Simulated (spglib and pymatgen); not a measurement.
## GdGaO₃ structure problem

Space group Pnma (No. 62); a = 5.6197 Å, b = 7.7033 Å, c = 5.3732 Å, α = β = γ = 90.00°

```json
[
 {"atom": "Gd", "site": "4c", "symmetry": ".m.", "x": "0.0631", "y": "0.2500", "z": "0.9831"},
 {"atom": "Ga", "site": "4b", "symmetry": "-1", "x": "0.0000", "y": "0.0000", "z": "0.5000"},
 {"atom": "O", "site": "8d", "symmetry": "1", "x": "0.1990", "y": "0.5529", "z": "0.1987"},
 {"atom": "O", "site": "4c", "symmetry": ".m.", "x": "0.4677", "y": "0.2500", "z": "0.1020"}
]
```

With the formal charges Gd +3, Ga +3, O -2, give the electrostatic site potentials and the Ewald energy per formula unit.

Ewald energy -166.47 eV per GdGaO3 (-16062 kJ/mol). Potentials: Gd (4c) -29.57 V, Ga (4b) -35.81 V, O (8d) 22.71 V, O (4c) 22.99 V (zero of potential: the cell average). This is the point-charge term alone, without repulsion, polarisation or covalency.

Structure: Materials Project mp-18656, relaxed with DFT. (spglib and pymatgen; tolerance 0.01 Å.)
